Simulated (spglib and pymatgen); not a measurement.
A powder of ScSb3Pb4O13 is trigonal.

Simulated powder pattern, Co Kα, λ = 1.79026 Å (kinematic, ideal powder, no thermal factors, no anomalous dispersion; the 18 strongest lines at most, above 1 %, up to 2θ = 90°):

```tsv
2θ (°)	I/Imax (%)
16.63	13
19.23	1.6
32.16	11
33.63	100
33.64	33
39.03	50
42.70	12
51.44	6.8
56.38	29
56.39	28
59.22	5.1
67.28	43
67.29	15
70.70	11
70.72	4.1
73.23	2.5
79.81	2.8
83.85	9.2
```

Task: What lattice and cell parameters give these lines?

Result: Centring R, a = b = 7.579 Å, c = 18.561 Å, α = β = 90.00°, γ = 120.00°. Lines: 16.63° (1 0 -1 1)+(0003), 19.23° (0 1 -1 2), 32.16° (1 1 -2 3)+(0 1 -1 5), 33.63° (2 0 -2 2), 33.64° (0006), 39.03° (0 2 -2 4), 42.70° (2 1 -3 1)+(1 0 -1 7), 51.44° (1 2 -3 5)+(0 3 -3 3), 56.38° (2 2 -4 0), 56.39° (2 0 -2 8), 59.22° (2 1 -3 7)+(1 1 -2 9), 67.28° (2 2 -4 6)+(0 4 -4 2), 67.29° (0 2 -2 10), 70.70° (4 0 -4 4), 70.72° (0 0 0 12), 73.23° (1 3 -4 7)+(0 3 -3 9), 79.81° (4 1 -5 3)+(1 2 -3 11), 83.85° (0 4 -4 8). The structure behind the pattern has space group R3m, hexagonal axes (No. 160); the lines alone need not fix it.

Structure: Materials Project mp-1219278, relaxed with DFT. By spglib and pymatgen, symprec 0.01 Å.
